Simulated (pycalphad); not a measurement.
An equivalent pycalphad script:

```python
from pycalphad import Database, equilibrium, calculate, variables as v
import numpy as np
db = Database('COST507.tdb')
comps = ['SN', 'ZN', 'VA']
phases = ['BCT_A5', 'HCP_ZN', 'LIQUID']
eq = equilibrium(db, comps, phases, {v.X('ZN'): 0.0911, v.T: np.arange(650, 299, -10), v.P: 101325, v.N: 1}, output=['HM', 'SM'])
```

Computed with pycalphad from the COST 507 light-alloy database (1999), at 1 atm. The database dates from 1999; later assessments differ in places, in temperatures and in the compounds included. Amounts are mole fractions of atoms.

Results at three of the temperatures:

```
T = 630.00 K, P = 101325 Pa, N = 1 mol of atoms
G = -38291 J/mol, H = 17404 J/mol, S = 88.41 J/(mol K)  (SER reference)
chemical potentials (J/mol): Sn -38414, Zn -37064
phase             fraction      x(Sn)      x(Zn)
LIQUID              1.0000     0.9089     0.0911
```

```
T = 530.00 K, P = 101325 Pa, N = 1 mol of atoms
G = -29687 J/mol, H = 14584 J/mol, S = 83.53 J/(mol K)  (SER reference)
chemical potentials (J/mol): Sn -29915, Zn -27408
phase             fraction      x(Sn)      x(Zn)
LIQUID              1.0000     0.9089     0.0911
```

```
T = 340.00 K, P = 101325 Pa, N = 1 mol of atoms
G = -17187 J/mol, H = 1156 J/mol, S = 53.95 J/(mol K)  (SER reference)
chemical potentials (J/mol): Sn -17484, Zn -14226
phase             fraction      x(Sn)      x(Zn)
BCT_A5              0.9110     0.9977     0.0023
HCP_ZN              0.0890   1.19e-05     1.0000
```

Changes of the phase set, refined by bisection:

```json
[
 {"T (°C)": "208.4", "phases above": "LIQUID", "phases below": "BCT_A5 + LIQUID"},
 {"T (°C)": "198.5", "phases above": "BCT_A5 + LIQUID", "phases below": "BCT_A5 + HCP_ZN"}
]
```

HCP_ZN is hcp (Zn); BCT_A5 is bct (Sn).
